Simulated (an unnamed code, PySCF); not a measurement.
Reaction (SMILES): CCC=O → [CH2]CC=O + H atom (the C-H bond at the site shown breaks; other sites are not compared here)
Each molecule is optimised on its own at B3LYP-D3(BJ)/def2-TZVP (unnamed code), one conformer each, not searched for the lowest.

Property: bond dissociation energy (0 K, with B3LYP-D3(BJ) harmonic zero-point energies from PySCF), in kcal/mol. Cores are frozen in the correlated levels unless marked. Open shells are spin-unrestricted. Spin-orbit coupling is left out. Non-relativistic. Basis-set limits of correlation are two-point, X^-3; Hartree-Fock from the larger set. [CCSD(T)-MP2]/basis is that difference in the basis named.

RI-MP2/CBS(aug-cc-pVTZ,aug-cc-pVQZ)+[CCSD(T)-MP2]/aug-cc-pVTZ (unnamed code) gives 100.5 kcal/mol.

Task: Another calculation gave 99.6 kcal/mol. Which level was it?
A. revPBE/def2-TZVPD (unnamed code)
B. BHLYP/def2-TZVPD (unnamed code)
C. wB97M-V/def2-TZVPD (unnamed code)
D. SVWN5/def2-TZVPD (unnamed code)

Result: C, wB97M-V/def2-TZVPD (unnamed code). The others give 107.6 (SVWN5), 96.2 (BHLYP), 93.7 (revPBE) kcal/mol.
